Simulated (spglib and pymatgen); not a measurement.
Simulated powder pattern, Co Kα, λ = 1.79026 Å (kinematic, ideal powder, no thermal factors, no anomalous dispersion; the 14 strongest lines at most, above 1 %, up to 2θ = 90°):

| 2θ (°) | I/Imax (%) |
|---|---|
| 21.87 | 2.0 |
| 27.97 | 32 |
| 42.33 | 33 |
| 43.08 | 100 |
| 44.59 | 16 |
| 52.78 | 37 |
| 59.04 | 2.4 |
| 60.79 | 8.7 |
| 63.17 | 11 |
| 69.87 | 16 |
| 71.52 | 16 |
| 77.90 | 12 |
| 81.11 | 16 |
| 86.78 | 9.4 |

Pick the candidate that matches the pattern.
(A) Er(SiRu)2, I4/mmm (No. 139), a = b = 4.1539 Å, c = 9.4600 Å, α = β = γ = 90.00°
(B) Er2Mg3Ru, P4/mmm (No. 123), a = b = 3.3583 Å, c = 12.4968 Å, α = β = γ = 90.00°
(C) Er(PRu)2, I4/mmm (No. 139), a = b = 4.0275 Å, c = 9.4369 Å, α = β = γ = 90.00°
(D) ErRu3C, Pm-3m (No. 221), a = b = c = 4.1209 Å, α = β = γ = 90.00°

C, Er(PRu)2, I4/mmm (No. 139), a = b = 4.0275 Å, c = 9.4369 Å, α = β = γ = 90.00°

Other candidates: Er(SiRu)2, DFT-relaxed, Materials Project mp-5022; ErRu3C, DFT-relaxed, Materials Project mp-1206911; Er2Mg3Ru, DFT-relaxed, Materials Project mp-1018684.

Coordinates from mp-12058 of the Materials Project (computed, not measured). (spglib and pymatgen; tolerance 0.01 Å.)
